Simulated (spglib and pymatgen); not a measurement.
Simulated powder pattern, Co Kα, λ = 1.79026 Å (kinematic, ideal powder, no thermal factors, no anomalous dispersion; the 14 strongest lines at most, above 1 %, up to 2θ = 90°):

| 2θ (°) | I/Imax (%) |
|---|---|
| 29.49 | 12 |
| 29.57 | 12 |
| 31.07 | 16 |
| 32.06 | 14 |
| 33.91 | 47 |
| 34.96 | 16 |
| 35.74 | 100 |
| 38.62 | 10 |
| 38.65 | 15 |
| 49.42 | 15 |
| 50.03 | 28 |
| 50.14 | 27 |
| 53.41 | 18 |
| 64.78 | 15 |

**Question.** Which structure gives this pattern?
A. Y2Co2I, P6₃/mmc (No. 194), a = b = 3.9846 Å, c = 17.0005 Å, α = β = 90.00°, γ = 120.00°
B. Y4CI5, C2/m (No. 12), a = 18.8986 Å, b = 3.9840 Å, c = 8.5648 Å, α = γ = 90.00°, β = 102.93°
C. Y3InC, Pm-3m (No. 221), a = b = c = 4.9183 Å, α = β = γ = 90.00°
D. YCI, C2/m (No. 12), a = 7.2787 Å, b = 3.9131 Å, c = 10.7302 Å, α = γ = 90.00°, β = 93.67°

**Answer.** B, Y4CI5, C2/m (No. 12), a = 18.8986 Å, b = 3.9840 Å, c = 8.5648 Å, α = γ = 90.00°, β = 102.93°

Other candidates: Y3InC, DFT-relaxed, Materials Project mp-19817; Y2Co2I, DFT-relaxed, Materials Project mp-1205726; YCI, DFT-relaxed, Materials Project mp-23062.

Structure: Materials Project mp-23382, relaxed with DFT. By spglib and pymatgen, symprec 0.01 Å.
